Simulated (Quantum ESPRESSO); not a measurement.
## Habitual settings against a tight run: BIr (P1, 2 atoms in the cell)

Self-consistent single point.

```yaml
crystal:
  lattice:
    - [3.04211, 0.00000, 0.00000]
    - [-1.52106, 2.63455, 0.00000]
    - [0.00000, 0.00000, 2.70297]
  atoms:
    - { symbol: B, position: [0.04466, 0.03029, 0.48295] }
    - { symbol: Ir, position: [0.62201, 0.30304, 0.01705] }
```

Computed with PBEsol, SSSP 1.1.2 efficiency (PBE) pseudopotentials (plane waves; Quantum ESPRESSO).

Base settings: ecutwfc = 40 Ry; ecutrho = 320 Ry; occupations = smearing; smearing = marzari-vanderbilt; degauss = 0.0073499 Ry; input_dft = pbesol; potentials = {B: b_pbe_v1.4.uspp.F.UPF, Ir: Ir_pbe_v1.2.uspp.F.UPF}; K_POINTS = automatic 8 8 8 0 0 0; conv_thr = 1e-09 Ry.

Tight run (finer mesh or higher cutoff; not a proven limit): ecutwfc: 40 Ry → 56 Ry; ecutrho: 320 Ry → 448 Ry; conv_thr: 1e-09 Ry → 7.3e-11 Ry; K_POINTS: automatic 8 8 8 0 0 0 → automatic 11 11 11 0 0 0. It gave Fermi level (on the code's own zero) 19.64 eV; pressure 3.60 GPa; largest force (vector length) 3.194 eV/Å.

Quick runs, as changes from the base:
- A: the base itself
- B: ecutwfc: 40 Ry → 20 Ry; ecutrho: 320 Ry → 160 Ry; K_POINTS: automatic 8 8 8 0 0 0 → automatic 4 4 4 0 0 0
- C: ecutwfc: 40 Ry → 20 Ry; ecutrho: 320 Ry → 160 Ry; smearing: marzari-vanderbilt → methfessel-paxton; degauss: 0.0073499 Ry → 0.0099958 Ry; input_dft: pbesol → default; pseudopotentials: {B: b_pbe_v1.4.uspp.F.UPF, Ir: Ir_pbe_v1.2.uspp.F.UPF} → {B: b_lda_v1.4.uspp.F.UPF, Ir: ir_lda_v1.2.uspp.F.UPF}; K_POINTS: automatic 8 8 8 0 0 0 → automatic 2 2 2 0 0 0 [LDA (PZ)]
- D: ecutwfc: 40 Ry → 20 Ry; ecutrho: 320 Ry → 160 Ry; input_dft: pbesol → default; conv_thr: 1e-09 Ry → 7.3e-05 Ry; pseudopotentials: {B: b_pbe_v1.4.uspp.F.UPF, Ir: Ir_pbe_v1.2.uspp.F.UPF} → {B: b_lda_v1.4.uspp.F.UPF, Ir: ir_lda_v1.2.uspp.F.UPF} [LDA (PZ)]
- E: degauss: 0.0073499 Ry → 0.0099958 Ry; K_POINTS: automatic 8 8 8 0 0 0 → automatic 4 4 4 0 0 0

Energies are extrapolated to zero smearing width, which holds to low order in the width alone (under cold and Methfessel-Paxton smearing the free energy itself is taken).

Dashes: energy of C, D, another energy zero; pressure of D, not trusted under this conv_thr with d or f elements.

† marks runs with another functional, U, potentials or spin treatment: their distance from the tight run is not a convergence error alone.

The count of work is k-points × plane waves × bands × iterations; it is no time. 

The starting cell comes from a database of computed structures (which also holds hypothetical and non-ambient phases and stackings), without a prior relaxation at this level. Its atoms were displaced at random from the sites of space group no. 187. Spin polarisation is off. In the base run, with a pressure of about 4 GPa the cell is away from its equilibrium volume at this level. In the base run, forces exceed 1 eV/Å.

| run | energy less tight (meV/atom) | pressure less tight (GPa) | largest miss in a force vector (eV/Å) | count of work / tight |
|---|---|---|---|---|
| A | 18.5 | 0.16 | 0.054 | 0.22 |
| B | 996.8 | -81.85 | 0.481 | 0.012 |
| C† | – | -66.78 | 0.576 | 0.0028 |
| D† | – | – | 0.465 | 0.057 |
| E | 94.4 | 2.01 | 0.156 | 0.033 |

Among the runs at the tight run's level, the energy misses run from 18.5 to 996.8 meV/atom.

Left out of this page: 1 run of the series unsound by tests on forces, stress, charge or solver warnings.
